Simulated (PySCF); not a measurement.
CH₆O₂Si₂, SMILES O=C(O)[SiH2][SiH3]. Atoms are numbered in the order given.

```xyz
11

O      2.3801    -0.7825     0.1773
C      1.3761    -0.1400     0.0125
O      1.3373     1.2003     0.1968
Si    -0.3400    -0.8333    -0.5439
Si    -1.9788     0.5783     0.3289
H      2.2325     1.4791     0.4603
H     -0.3439    -0.8316    -2.0350
H     -0.4372    -2.2326    -0.0476
H     -1.7819     0.6994     1.8025
H     -1.8590     1.9225    -0.3029
H     -3.3423     0.0306     0.0649
```
Charge 0, spin multiplicity 1.

Geometry optimised at ωB97X-D3(BJ)/def2-SVP. The values are those of a single conformer.

Level of theory: r2SCAN/def2-TZVP (PySCF).

ESP charges are fitted to the potential on shells at 1.4 to 2.0 van der Waals radii. Atomic charges (e):

| atom | ESP fit | Mulliken | meta-Löwdin | Löwdin |
|---|---|---|---|---|
| O1 | -0.48 | -0.32 | -0.43 | 0.11 |
| C2 | 0.52 | 0.23 | 0.33 | -0.61 |
| O3 | -0.54 | -0.37 | -0.46 | 0.09 |
| Si4 | 0.14 | 0.17 | 0.32 | 0.22 |
| Si5 | 0.10 | 0.08 | 0.21 | 0.13 |
| H6 | 0.42 | 0.31 | 0.35 | 0.19 |
| H7 | -0.03 | -0.01 | -0.06 | -0.02 |
| H8 | -0.03 | -0.01 | -0.06 | -0.02 |
| H9 | -0.03 | -0.02 | -0.07 | -0.03 |
| H10 | -0.03 | -0.02 | -0.06 | -0.03 |
| H11 | -0.03 | -0.03 | -0.07 | -0.03 |

Give the Mayer and Wiberg (Löwdin basis) orders of the bonds. (The exact figures need the calculation; the answer reports its results.)


| bond | Mayer | Wiberg |
|---|---|---|
| O1–C2 | 1.96 | 2.73 |
| C2–O3 | 1.13 | 1.80 |
| C2–Si4 | 0.89 | 1.03 |
| Si4–Si5 | 0.96 | 1.16 |
| O3–H6 | 0.85 | 0.96 |
| Si4–H7 | 0.93 | 0.91 |
| Si4–H8 | 0.94 | 0.92 |
| Si5–H9 | 0.93 | 0.96 |
| Si5–H10 | 0.94 | 0.96 |
| Si5–H11 | 0.94 | 0.96 |
